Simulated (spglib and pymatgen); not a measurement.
An unreduced description of a crystal follows.

```yaml
crystal:
  lattice:
    - [3.51388, -2.95310, 8.11062]
    - [-15.63681, 0.00000, 8.11062]
    - [2.86968, 0.00000, -8.11062]
  atoms:
    - { symbol: Li, position: [0.40521, 0.30926, 0.30705] }
    - { symbol: Li, position: [0.45821, 0.17416, 0.41475] }
    - { symbol: Li, position: [0.40941, 0.99596, 0.83615] }
    - { symbol: Li, position: [0.41001, 0.82616, 0.82475] }
    - { symbol: Li, position: [0.36641, 0.30436, 0.75935] }
    - { symbol: Li, position: [0.31821, 0.60416, 0.20475] }
    - { symbol: Li, position: [0.41921, 0.47916, 0.31775] }
    - { symbol: Li, position: [0.36701, 0.47476, 0.77255] }
    - { symbol: Li, position: [0.35721, 0.94816, 0.22475] }
    - { symbol: Li, position: [0.37121, 0.79226, 0.25605] }
    - { symbol: P, position: [0.81021, 0.35166, 0.21195] }
    - { symbol: P, position: [0.86601, 0.03566, 0.73705] }
    - { symbol: P, position: [0.91041, 0.05786, 0.30365] }
    - { symbol: P, position: [0.86341, 0.72076, 0.26655] }
    - { symbol: P, position: [0.96621, 0.42966, 0.94595] }
    - { symbol: P, position: [0.91301, 0.74556, 0.84095] }
    - { symbol: Si, position: [0.23541, 0.06386, 0.50345] }
    - { symbol: Si, position: [0.54101, 0.71666, 0.96185] }
```

Problem. Reduce this cell to its standard setting and name the space group.

Solution. Monoclinic, point group m, Pearson symbol mS36; the primitive cell holds 18 atoms. Sites, in one of the equivalent choices of origin:

Space group Cc (No. 9); a = 12.767 Å, b = 5.906 Å, c = 8.603 Å, α = γ = 90.00°, β = 109.48°

```json
[
 {"atom": "Li", "site": "4a", "symmetry": "1", "x": "0.3447", "y": "0.7394", "z": "0.4206"},
 {"atom": "Li", "site": "4a", "symmetry": "1", "x": "0.4985", "y": "0.2850", "z": "0.2722"},
 {"atom": "Li", "site": "4a", "symmetry": "1", "x": "0.1746", "y": "0.2609", "z": "0.0784"},
 {"atom": "Li", "site": "4a", "symmetry": "1", "x": "0.3230", "y": "0.2345", "z": "0.4092"},
 {"atom": "Li", "site": "4a", "symmetry": "1", "x": "0.1601", "y": "0.2415", "z": "0.5824"},
 {"atom": "Si", "site": "4a", "symmetry": "1", "x": "0.4996", "y": "0.1736", "z": "0.6940"},
 {"atom": "P", "site": "4a", "symmetry": "1", "x": "0.0000", "y": "0.0390", "z": "0.0399"},
 {"atom": "P", "site": "4a", "symmetry": "1", "x": "0.3425", "y": "0.0124", "z": "0.6722"},
 {"atom": "P", "site": "4a", "symmetry": "1", "x": "0.1561", "y": "0.4889", "z": "0.3252"}
]
```

The structure is the DFT-relaxed one (GGA, GGA+U or r2SCAN) of Materials Project entry mp-685991. Worked out with spglib and pymatgen to 0.01 Å.
